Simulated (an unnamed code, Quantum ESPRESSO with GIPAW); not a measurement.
# Solid-state NMR of CaH2F4 by GIPAW, part 2 of 2

The task is to compute the NMR parameters of CaH2F4 site by site.

Quantum ESPRESSO with GIPAW; PBEsol.

So far. Step 3 (Magnetic response): In this run the largest span is that of F (site symmetry 1), with principal values 222.0, 270.1 and 319.3 ppm.

**4. Quadrupolar couplings**

Level of this step: DFT, PBEsol, plane-wave PAW, default files, scalar-relativistic, field gradients (unnamed code).

2H and 43Ca have a quadrupole moment, which couples to the field gradient and broadens the lines. The gradient is a property of the ground-state density and needs no response; it is taken from a second code that counts the whole PAW charge. C_Q = eQV_zz/h, with Q = 0.00285783 barn for 2H, -0.0408 barn for 43Ca.

This step: DFT, PBEsol, plane-wave PAW, default files (PAW set soft_2), scalar-relativistic, field gradients (unnamed code), on the same atoms.

Contents of input.yaml:

```yaml
crystal:
  lattice:
    - [0.0, 5.03827376, 5.26578595]
    - [2.77774599, 0.0, 5.26578595]
    - [2.77774599, 5.03827376, 0.0]
  atoms:
    - { symbol: Ca, position: [0.75, 0.75, 0.75] }
    - { symbol: Ca, position: [0.5, 0.5, 0.5] }
    - { symbol: F, position: [0.7887971551, 0.9751755856, 0.3503990611] }
    - { symbol: F, position: [0.8856281983, 0.3503990611, 0.9751755856] }
    - { symbol: F, position: [0.3503990611, 0.8856281983, 0.7887971551] }
    - { symbol: F, position: [0.9751755856, 0.7887971551, 0.8856281983] }
    - { symbol: F, position: [0.4612028449, 0.2748244144, 0.8996009389] }
    - { symbol: F, position: [0.3643718017, 0.8996009389, 0.2748244144] }
    - { symbol: F, position: [0.8996009389, 0.3643718017, 0.4612028449] }
    - { symbol: F, position: [0.2748244144, 0.4612028449, 0.3643718017] }
    - { symbol: H, position: [0.119431176, 0.119431176, 0.880568824] }
    - { symbol: H, position: [0.880568824, 0.880568824, 0.119431176] }
    - { symbol: H, position: [0.130568824, 0.130568824, 0.369431176] }
    - { symbol: H, position: [0.369431176, 0.369431176, 0.130568824] }
kpoints:
  mp_grid: { grid: [4, 4, 4] }
scf:
  occupations: { method: fixed }
hamiltonian:
  xc: pbesol
  pseudopotentials: { kind: paw, frozen_core: stored }
output:
  forces: false
  stress: false
  efg: { quadrupole_moments_barn: { Ca: -0.0408, H: 0.00285783 } }
```

Run with:

```
dft run input.yaml --threads 4 --pin off --max-ram 16384MiB --backend cpu --events-out ev --progress --plain --runs-dir out
```

What it wrote:

```text
[... set-up, SCF cycles and energies left out ...]
--- PAW observables at the nuclei: V_zz in 10²¹ V/m², potentials from the cell's mean, atoms counted from 1 ---
  atom   1  Ca V_zz =    +0.736543   η = 0.3500   by run symmetry: allowed   C_q = -0.7266 MHz
  atom   2  Ca V_zz =    +0.736543   η = 0.3500   by run symmetry: allowed   C_q = -0.7266 MHz
  atom   3  F  V_zz =   +10.652434   η = 0.4288   by run symmetry: allowed
  atom   4  F  V_zz =   +10.652434   η = 0.4288   by run symmetry: allowed
  atom   5  F  V_zz =   +10.652434   η = 0.4288   by run symmetry: allowed
  atom   6  F  V_zz =   +10.652434   η = 0.4288   by run symmetry: allowed
  atom   7  F  V_zz =   +10.652434   η = 0.4288   by run symmetry: allowed
  atom   8  F  V_zz =   +10.652434   η = 0.4288   by run symmetry: allowed
  atom   9  F  V_zz =   +10.652434   η = 0.4288   by run symmetry: allowed
  atom  10  F  V_zz =   +10.652434   η = 0.4288   by run symmetry: allowed
  atom  11  H  V_zz =    +0.992022   η = 0.0022   by run symmetry: allowed   C_q = +0.0686 MHz
  atom  12  H  V_zz =    +0.992022   η = 0.0022   by run symmetry: allowed   C_q = +0.0686 MHz
  atom  13  H  V_zz =    +0.992022   η = 0.0022   by run symmetry: allowed   C_q = +0.0686 MHz
  atom  14  H  V_zz =    +0.992022   η = 0.0022   by run symmetry: allowed   C_q = +0.0686 MHz
[the lines on potentials at the nuclei are left out]
```

Wall time 1.7 s (4 threads of Arm Neoverse V1, shared host); peak memory 0.51 GiB.

Among nuclei of half-integer spin the second-order effect is largest for 43Ca on Ca (spin 7/2, C_Q -0.73 MHz): at 9.4 T it moves the centre of gravity of the MAS line by -1.9 ppm from δ_iso, and by a quarter of that at twice the field, by δ_Q = −(3/40)(C_Q/ν0)²(1 + η²/3)[I(I+1) − 3/4]/[I²(2I−1)²] × 10⁶ ppm with ν0 = 27.0 MHz.

**5. NMR parameters by site**

A shielding is counted from the bare nucleus and a shift from a reference compound, with the opposite sign. A fitted line does better than one reference, as its slope takes up part of the functional's error. For ¹H and ⁷Li, with little paramagnetic shielding, slope and scatter come mostly from geometry, vibration and the shape term.

To turn shieldings into shifts, lines fitted to measured solids are used. 1H: δ = (29.71 − σ) / 1.204, zero at TMS, fitted to 11 measured values, from Ca(BH4)2, Ca(OH)2, CsH2PO4, LiBH4, LiH, MgH2, NaH, NaOH and NH4H2PO4, with a scatter of 0.61 ppm r.m.s., with σ taken with the shape term of a sphere (7.5 ppm here); 43Ca: δ = (1116 − σ) / 1.218, zero at aqueous Ca2+, fitted to 5 measured values, from CaCl2, CaCrO4, Ca(OH)2, CaSO4·2H2O and CaO, with a scatter of 6.0 ppm r.m.s., with σ taken with the shape term of a sphere (7.5 ppm here). Kinds of site that fitted badly were split off after the misses were seen, so the scatter is that of the points kept.

Covalently bonded atoms count as neighbours within 1.18 times the sum of their radii. Otherwise a cation's neighbours lie within 1.2 times its shortest bond (1.3 for large cations, each anion's radius taken off where they differ), and an anion's are the cations that count it.

| site | atom no. | atoms in cell | surroundings | bonds (Å) | δ_iso (ppm) | C_Q (MHz) | η_Q |
| --- | --- | --- | --- | --- | --- | --- | --- |
| Ca | 1 | 2 | CaF8 | 2.34 to 2.36 | -25 | -0.73 | 0.35 |
| F | 3 | 8 | bound to H and 2 Ca | 1.14 to 2.36 | - | - | - |
| H | 11 | 4 | centred between two F | 1.145 | 14.07 | 0.069 | 0.00 |

Simulated spectrum, 1H MAS at 100 kHz, 18.8 T (800.5 MHz), lines broadened by 0.5 ppm; rigid lattice, with dipolar and J couplings left out: a single narrow line at 14.07 ppm.

Simulated spectrum: 43Ca fast MAS, 9.4 T (27.0 MHz), central transition to second order, lines broadened by 3 ppm; rigid lattice, with dipolar and J couplings and satellite transitions left out.

δ (ppm), intensity and a bar:
```
    -13.3       0.00 
    -14.2       0.00 
    -15.1       0.00 
    -16.0       0.01 
    -16.8       0.01 
    -17.7       0.01 
    -18.6       0.01 
    -19.4       0.01 
    -20.3       0.01 
    -21.2       0.02 #
    -22.0       0.03 #
    -22.9       0.06 ##
    -23.8       0.15 ####
    -24.7       0.36 ###########
    -25.5       0.65 ####################
    -26.4       0.93 ############################
    -27.1       1.00 ##############################
    -27.3       0.99 ##############################
    -28.2       0.81 ########################
    -29.0       0.50 ###############
    -29.9       0.25 #######
    -30.8       0.11 ###
    -31.7       0.05 #
    -32.6       0.03 #
    -33.4       0.02 
    -34.3       0.01 
    -35.2       0.01 
    -36.1       0.01 
    -36.9       0.01 
    -37.8       0.01 
    -38.7       0.00 
    -39.5       0.00 
    -40.4       0.00 
    -41.3       0.00 
    -42.1       0.00
```

Most prominent maxima (ppm: height): -27.1: 1.00.

Simulated spectrum: 19F MAS at 100 kHz, 18.8 T (753.5 MHz), lines broadened by 2 ppm; the axis counts ppm from the isotropic position of F, as −Δσ; rigid lattice, with dipolar and J couplings left out. Lines over 1.5 % of the strongest (ppm: area): 0.0: 1.00.

**6. Other settings and structures**

Each row names what was changed: another mesh tests the sampling of the zone; GIPAW's default projectors test the reconstruction.

Changes of σ_iso (ppm) against the run above (PBEsol, cutoffs 55 and 330 Ry, mesh 4×4×4).

| run | f-sum miss | Ca | F | H |
| --- | --- | --- | --- | --- |
| mesh 5×5×5 | 0.019 | +0.0 | +0.0 | +0.00 |
| GIPAW's own projectors | 0.019 | +2.7 | -0.5 | -0.00 |

The largest move is +2.7 ppm, on Ca, from GIPAW's own projectors.

**7. Summary of results**

| Property | Result |
| --- | --- |
| 1H shift | 14.07 ppm |
| 2H size of C_Q | 0.069 MHz |
| 43Ca shift | -25 ppm |
| 43Ca size of C_Q | 0.73 MHz |
| 19F shielding without shape term | 270.4 ppm |

In words: 1H has one site (centred between two F), with isotropic shift 14.07 ppm. 43Ca has one site (CaF8), with isotropic shift -25 ppm and C_Q -0.73 MHz. Going to mesh 5×5×5 changes no isotropic shielding by more than 0.017 ppm, so the main run is converged in that respect. A higher cutoff was not carried through on these files. Semilocal functionals place the empty 3d states of Ca too low, which is known to deshield neighbouring F too much. Hydrogen's values are less sure: spans of ¹H carry errors of some ppm on PAW files, the bulk susceptibility matters on its narrow scale, and it is treated as a fixed classical nucleus at 0 K. This build of gipaw.x prints that it is not audited and that its numbers are no references by themselves. It also reports spline_ps as false although the input sets it; why was not traced. The field gradients use PAW files made for PBE.

[Banner, clock, file and message-heading lines were taken out of the pw.x and gipaw.x logs.]

[Logs are printed without paths, hosts, clocks, repeated set-up lines and the standing remarks that a program may print on its own settings, such as how far it seeks lower states.]

[Hosts, paths, dates, database ids (printed as entryN), source tags and the programs' standing remarks are cut or masked in the printed files.]

[Where no reference line passes its bar on scatter, no shift is given, so a measured shift of this compound may stand uncompared.]

[This study's Quantum ESPRESSO runs used a patched development version (8.0dev).]
